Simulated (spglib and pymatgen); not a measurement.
```cif
data_Br6Pm2
_chemical_formula_sum 'Pm2 Br6'
_space_group_name_H-M_alt 'P63/mmc'
_space_group_IT_number 194
_space_group_name_Hall '-P 6c 2c'
_cell_length_a 10.00019
_cell_length_b 10.00019
_cell_length_c 3.87126
_cell_angle_alpha 90.000
_cell_angle_beta 90.000
_cell_angle_gamma 120.000
loop_
_atom_site_label
_atom_site_type_symbol
_atom_site_symmetry_multiplicity
_atom_site_Wyckoff_symbol
_atom_site_fract_x
_atom_site_fract_y
_atom_site_fract_z
_atom_site_occupancy
Pm1 Pm 2 d 0.66667 0.33333 0.25000 1
Br1 Br 6 h 0.20917 0.41834 0.25000 1
```

Question: Which lines does a powder of this crystal give with Fe Kα radiation (λ = 1.93735 Å)?

Answer: Simulated powder pattern, Fe Kα, λ = 1.93735 Å (kinematic, ideal powder, no thermal factors, no anomalous dispersion; the 30 strongest lines at most, above 1 %, up to 2θ = 90°):

| 2θ (°) | I/Imax (%) | hkl |
|---|---|---|
| 12.84 | 96 | (1 0 -1 0) |
| 22.34 | 33 | (1 1 -2 0) |
| 25.85 | 57 | (2 0 -2 0) |
| 34.43 | 9.0 | (2 1 -3 0) |
| 39.22 | 100 | (2 0 -2 1) |
| 45.59 | 21 | (2 2 -4 0) |
| 45.60 | 34 | (2 1 -3 1) |
| 47.57 | 16 | (3 1 -4 0) |
| 49.49 | 27 | (3 0 -3 1) |
| 56.67 | 27 | (3 1 -4 1) |
| 58.36 | 12 | (3 2 -5 0) |
| 60.06 | 9.9 | (0002) |
| 61.67 | 7.9 | (4 1 -5 0) |
| 61.68 | 14 | (4 0 -4 1) |
| 61.70 | 3.8 | (1 0 -1 2) |
| 64.91 | 4.1 | (1 1 -2 2) |
| 66.48 | 8.7 | (2 0 -2 2) |
| 68.01 | 3.1 | (5 0 -5 0) |
| 69.55 | 3.1 | (4 1 -5 1) |
| 71.07 | 15 | (3 3 -6 0) |
| 71.10 | 2.2 | (2 1 -3 2) |
| 72.58 | 2.9 | (4 2 -6 0) |
| 75.57 | 3.4 | (5 0 -5 1) |
| 77.04 | 3.6 | (5 1 -6 0) |
| 78.53 | 9.3 | (2 2 -4 2) |
| 79.99 | 7.6 | (3 1 -4 2) |
| 84.31 | 21 | (5 1 -6 1) |
| 88.64 | 8.4 | (3 2 -5 2) |

The structure is the DFT-relaxed one (GGA, GGA+U or r2SCAN) of Materials Project entry mp-862986. Analysis: spglib and pymatgen, 0.01 Å.
